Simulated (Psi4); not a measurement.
A dimer, C3H6 ··· Na+ (SMILES C1CC1 and [Na+]) (charge +1); the first 9 atoms form monomer A.

```
10

C     -0.7645    -0.4075     0.0540
C      0.7312    -0.4592    -0.0888
C      0.0333     0.8667     0.0348
H     -1.3666    -0.6437    -0.8129
H     -1.1968    -0.7227     0.9940
H      1.1411    -0.7303    -1.0523
H      1.3109    -0.8093     0.7545
H      0.1406     1.4135     0.9618
H     -0.0291     1.4926    -0.8451
Na    -0.1117    -2.9318    -0.1137
```

Task: What interaction energy does SAPT0/jun-cc-pVDZ, all electrons correlated (Psi4) give, and which attractive term is the largest?

Result: Total -11.26 kcal/mol: electrostatics -8.59, exchange 6.64, induction -9.15, dispersion -0.15. The most attractive term is induction.
